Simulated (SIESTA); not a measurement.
SIESTA run on MgH2 (Cmm2, 6 atoms in the cell): self-consistent single point.

Method: GGA PBE, numerical atomic orbitals DZP, PseudoDojo PBE standard norm-conserving potentials (rewritten from UPF to PSML) in SIESTA.

```yaml
crystal:
  lattice:
    - [4.53356, 0.00000, 0.00000]
    - [0.00000, 4.53356, 0.00000]
    - [0.00000, 0.00000, 3.02906]
  atoms:
    - { symbol: Mg, position: [0.00000, 0.00000, 0.01651] }
    - { symbol: Mg, position: [0.50000, 0.50000, 0.50000] }
    - { symbol: H, position: [0.30400, 0.30400, 0.00000] }
    - { symbol: H, position: [0.80400, 0.19600, 0.50000] }
    - { symbol: H, position: [0.19600, 0.80400, 0.50000] }
    - { symbol: H, position: [0.69600, 0.69600, 0.00000] }
```

Reference input (self-consistent single point, DFT, GGA PBE, numerical atomic orbitals DZP, PseudoDojo PBE standard norm-conserving potentials (rewritten from UPF to PSML)): XC.functional = GGA; XC.authors = PBE; potentials = PseudoDojo PBE standard; PAO.BasisSize = DZP; PAO.EnergyShift = 0.01 Ry; MeshCutoff = 350 Ry; kgrid.MonkhorstPack = 6 6 8; OccupationFunction = FD; ElectronicTemperature = 0.01 eV; MaxSCFIterations = 150; SCF.Mixer.Method = Pulay; SCF.Mixer.Weight = 0.2. This run's input differs from it in these lines:

```diff
@@ -32,5 +32,5 @@
 %block kgrid.MonkhorstPack
-    6   0   0  0.0
-    0   6   0  0.0
-    0   0   8  0.0
+   16   0   0  0.0
+    0  16   0  0.0
+    0   0  23  0.0
 %endblock kgrid.MonkhorstPack
```

The program printed (abridged):

```
        iscf     Eharris(eV)        E_KS(eV)     FreeEng(eV)     dDmax    Ef(eV) dHmax(eV)
   scf:    1    -3291.557391    -3294.125010    -3294.125010  1.706300 -7.186970  5.059671
   scf:    2    -3294.672641    -3294.404236    -3294.404236  0.029468 -2.950685  3.819314
   scf:    3    -3294.966091    -3294.727380    -3294.727380  0.108192 -4.103619  0.228585
   scf:    4    -3294.728671    -3294.728059    -3294.728059  0.003984 -4.239841  0.038077
   scf:    5    -3294.728216    -3294.728149    -3294.728149  0.001618 -4.242350  0.002524
   scf:    6    -3294.728150    -3294.728150    -3294.728150  0.000450 -4.241915  0.000320
   scf:    7    -3294.728150    -3294.728150    -3294.728150  0.000033 -4.241740  0.000137
SCF Convergence by DM+H criterion
max |DM_out - DM_in|         :     0.0000331850
max |H_out - H_in|      (eV) :     0.0001365332
SCF cycle converged after 7 iterations

Using DM_out to compute the final energy and forces

siesta: E_KS(eV) =            -3294.7281

siesta: E_KS - E_eggbox =     -3294.7281

siesta: Atomic forces (eV/Ang):
     1    0.000000    0.000000   -0.198920
     2   -0.000000    0.000000    0.004538
     3    0.019569    0.019569    0.005198
     4    0.012873   -0.012873    0.108104
     5   -0.012873    0.012873    0.108104
     6   -0.019569   -0.019569    0.005198
   Tot    0.000000    0.000000    0.032221
   Max    0.198920
   Res    0.060190    sqrt( Sum f_i^2 / 3N )
   Max    0.198920    constrained

   [... lines left out ...]
siesta: FreeEng =     -3294.728150
siesta: Cell volume =         62.256774 Ang**3
siesta:           3.11738901          0.53429500  kBar
   [... lines left out ...]
   5  1.399   1.249   0.118   0.010   0.011   0.010
   6  1.399   1.250   0.116   0.010   0.011   0.010

mulliken: Qtot =       24.000

Mulliken Atomic Populations:
Atom #   charge [q] valence [e]  Species
     1     0.798617    9.201383  Mg
     2     0.796345    9.203655  Mg
     3    -0.398728    1.398728  H
     4    -0.398753    1.398753  H
     5    -0.398753    1.398753  H
     6    -0.398728    1.398728  H
 Total     0.000000
```

The run converged in 7 iterations. Against the reference run the free energy hardly moves (within 1 meV/atom), the pressure stays at 0.31 GPa, the largest force stays at 0.199 eV/Å and the gap on the mesh goes from 3.639 to 3.627 eV.

The starting cell has typed, rounded lattice constants, without a prior relaxation at this level. Its lattice was rescaled by up to half a per cent. One atom was moved a little off its site on purpose. Values carry the incompleteness of an atom-centred basis.
